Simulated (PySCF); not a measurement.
Gas-phase reaction: Zn + H2O + O → Zn(OH)2

Computed with PySCF (xtb for GFN2) and rigid-rotor harmonic-oscillator thermochemistry at 1 bar. † marks an energy on the PBE0/def2-TZVP geometry and frequencies; other levels use their own. CCSD(T) freezes the core. 6-31G* has spherical d functions here. Open shells (unrestricted): O (multiplicity 3, electronic degeneracy 9); the rest are closed-shell singlets. GFN2 has no spin-polarisation term. Spin-orbit splitting is ignored; it lowers the true energy and changes the entropy of O. Zn: all electrons, no relativistic terms. No R ln 2 is added for the mirror-image form of Zn(OH)2. Zn(OH)2: computed as isolated molecules; such fragments, hydroxides, amides, oligomers or adducts are transient or little studied in the gas. CCSD(T) isn't extrapolated to the basis-set limit; its ΔH°(298 K) is -456.2 kJ in def2-SVP and -505.8 kJ in def2-TZVPP. The harmonic model lacks anharmonicity and excited electronic states, which grow with temperature; levels with a mode under 35 cm⁻¹ are left out. Warning, point group unlike the PBE0 one: Zn(OH)2 (GFN2-xTB).

ΔH° and ΔS° at 298 K: CCSD(T)/def2-SVP† -456 kJ, -226 J/K; GFN2-xTB -833 kJ, -217 J/K; HF/6-31G* -319 kJ, -223 J/K; M06-2X/def2-TZVP† -523 kJ, -226 J/K.

Question: With the heat capacities included, give log10 K (1 bar) at 1000, 1200, 1400, 1600, 2000 K from CCSD(T)/def2-SVP†, GFN2-xTB, HF/6-31G*, M06-2X/def2-TZVP†.

Answer: 
```json
[
 {"T (K)": "1000", "CCSD(T)/def2-SVP†": "12.1", "GFN2-xTB": "32.3", "HF/6-31G*": "5.0", "M06-2X/def2-TZVP†": "15.6"},
 {"T (K)": "1200", "CCSD(T)/def2-SVP†": "8.2", "GFN2-xTB": "25.1", "HF/6-31G*": "2.3", "M06-2X/def2-TZVP†": "11.1"},
 {"T (K)": "1400", "CCSD(T)/def2-SVP†": "5.4", "GFN2-xTB": "20.0", "HF/6-31G*": "0.4", "M06-2X/def2-TZVP†": "7.9"},
 {"T (K)": "1600", "CCSD(T)/def2-SVP†": "3.3", "GFN2-xTB": "16.1", "HF/6-31G*": "-1.1", "M06-2X/def2-TZVP†": "5.5"},
 {"T (K)": "2000", "CCSD(T)/def2-SVP†": "0.4", "GFN2-xTB": "10.8", "HF/6-31G*": "-3.1", "M06-2X/def2-TZVP†": "2.1"}
]
```
